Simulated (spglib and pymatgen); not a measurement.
The cell below is in an arbitrary setting: basis, origin, orientation and order of atoms are not standard.

```yaml
crystal:
  lattice:
    - [-2.78893, 6.04674, 4.36024]
    - [-1.94202, 10.47342, 0.87990]
    - [-0.10538, -1.18101, -3.74937]
  atoms:
    - { symbol: Cu, position: [0.50929, 0.56960, 0.25151] }
    - { symbol: Cu, position: [0.50929, 0.06960, 0.75151] }
    - { symbol: Ho, position: [0.50929, 0.81960, 0.00151] }
    - { symbol: Si, position: [0.50929, 0.20209, 0.38400] }
    - { symbol: Si, position: [0.50929, 0.43711, 0.61902] }
```

Question: Reduce this cell to its standard setting and name the space group.

Answer: Tetragonal, point group 4/mmm, Pearson symbol tI10; the primitive cell holds 5 atoms. Sites, in one of the equivalent choices of origin:

Space group I4/mmm (No. 139); a = b = 3.932 Å, c = 9.939 Å, α = β = γ = 90.00°

| atom | site | symmetry | x | y | z |
|---|---|---|---|---|---|
| Ho | 2a | 4/mmm | 0.0000 | 0.0000 | 0.0000 |
| Si | 4e | 4mm | 0.0000 | 0.0000 | 0.3825 |
| Cu | 4d | -4m2 | 0.0000 | 0.5000 | 0.2500 |

Structure: Materials Project mp-4105, relaxed with DFT. Analysis: spglib and pymatgen, 0.01 Å.
